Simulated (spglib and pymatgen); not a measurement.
Simulated powder pattern, Co Kα, λ = 1.79026 Å (kinematic, ideal powder, no thermal factors, no anomalous dispersion; the 14 strongest lines at most, above 1 %, up to 2θ = 90°):

```tsv
2θ (°)	I/Imax (%)
37.85	23
41.62	28
44.28	100
48.44	29
50.81	25
51.59	9.2
57.51	11
63.06	3.2
70.92	4.1
73.46	7.1
75.96	27
77.81	13
82.71	6.0
87.55	3.8
```

Problem. Pick the candidate that matches the pattern.
A. La4CdPd, F-43m (No. 216), a = b = c = 14.4102 Å, α = β = γ = 90.00°
B. Lu3(P3Pd10)2, Fm-3m (No. 225), a = b = c = 12.1350 Å, α = β = γ = 90.00°
C. Sm3(P3Pd10)2, Fm-3m (No. 225), a = b = c = 12.2478 Å, α = β = γ = 90.00°
D. La3(P3Pd10)2, Fm-3m (No. 225), a = b = c = 12.3430 Å, α = β = γ = 90.00°

Solution. D, La3(P3Pd10)2, Fm-3m (No. 225), a = b = c = 12.3430 Å, α = β = γ = 90.00°

Other candidates: Sm3(P3Pd10)2, DFT-relaxed, Materials Project mp-1208970; La4CdPd, DFT-relaxed, Materials Project mp-1211438; Lu3(P3Pd10)2, DFT-relaxed, Materials Project mp-1210990.

Structure: Materials Project mp-1211429, relaxed with DFT. Analysis: spglib and pymatgen, 0.01 Å.
